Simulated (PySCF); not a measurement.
Gas-phase reaction: SiH + 3 SiF4 ⇌ 4 SiF3 + H

Method: PySCF energies plus ideal-gas RRHO corrections (1 bar). Table values come from the NASA 1993 polynomials. After a fit of one offset per element over all species, the range-separated, M06-2X, PBE0/def2-QZVP and CCSD(T)/def2-TZVPP enthalpies, where run, lie to one side of the table for SiF3 (+99 kJ/mol): a fault of the table's entry, another state or a shared error of the levels is possible; this was not checked at source. † marks an energy on the PBE0/def2-TZVP geometry and frequencies. Open shells (unrestricted): SiH (multiplicity 2), SiF3 (multiplicity 2), H (multiplicity 2); the rest are closed-shell singlets. Spin-orbit splitting is ignored; it lowers the true energy and changes the entropy of SiH. For this reaction the table lies outside the span of B3LYP, CCSD(T), M06-2X, MP2, PBE0, r2SCAN, ωB97M-V, ωB97X-V in their largest bases here; which side is off was not settled. The table's entry may be an old estimate for SiH, SiF3 (not checked at source).

PBE/def2-TZVP† gives ΔH°(298 K) = 587.2 kJ.

### Question
What does ωB97X-V/def2-TZVP† give, and where does the table lie?

### Answer
ωB97X-V/def2-TZVP†: 673.0 kJ. Table: 344.8 kJ.
